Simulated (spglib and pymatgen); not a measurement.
```cif
data_F8O4Sn8
_chemical_formula_sum 'Sn8 O4 F8'
_space_group_name_H-M_alt 'C2/m'
_space_group_IT_number 12
_space_group_name_Hall '-C 2y'
_cell_length_a 9.27078
_cell_length_b 7.95794
_cell_length_c 5.06856
_cell_angle_alpha 90.000
_cell_angle_beta 97.264
_cell_angle_gamma 90.000
loop_
_space_group_symop_operation_xyz
  'x, y, z'
  '-x, -y, -z'
  '-x, y, -z'
  'x, -y, z'
  'x+1/2, y+1/2, z'
  '-x+1/2, -y+1/2, -z'
  '-x+1/2, y+1/2, -z'
  'x+1/2, -y+1/2, z'
loop_
_atom_site_label
_atom_site_type_symbol
_atom_site_symmetry_multiplicity
_atom_site_Wyckoff_symbol
_atom_site_fract_x
_atom_site_fract_y
_atom_site_fract_z
_atom_site_occupancy
Sn1 Sn 4 h 0.50000 0.20644 0.50000 1
Sn2 Sn 4 i 0.21415 0.00000 0.01383 1
O1 O 4 i 0.39207 0.00000 0.30382 1
F1 F 8 j 0.17447 0.31875 0.20177 1
```

Q: Describe the stacking of atomic layers parallel to (010) and the surface mesh of an ideal cut.

A: Surface mesh 5.069 Å × 9.271 Å, angle 97.3°, area 46.61 Å². The stacking repeats (up to a lateral shift) every 3.979 Å. Layers (atoms within 0.1 Å grouped), per mesh:

```json
[
 {"layer": "1", "height (Å)": "0.00", "atoms": "F2", "gap to next (Å)": "0.20"},
 {"layer": "2", "height (Å)": "0.20", "atoms": "Sn", "gap to next (Å)": "0.69"},
 {"layer": "3", "height (Å)": "0.89", "atoms": "Sn", "gap to next (Å)": "0.20"},
 {"layer": "4", "height (Å)": "1.09", "atoms": "F2", "gap to next (Å)": "1.44"},
 {"layer": "5", "height (Å)": "2.54", "atoms": "O2 Sn2", "gap to next (Å)": "1.44"}
]
```

The structure is the DFT-relaxed one (GGA, GGA+U or r2SCAN) of Materials Project entry mp-27480. Analysis: spglib and pymatgen, 0.01 Å.
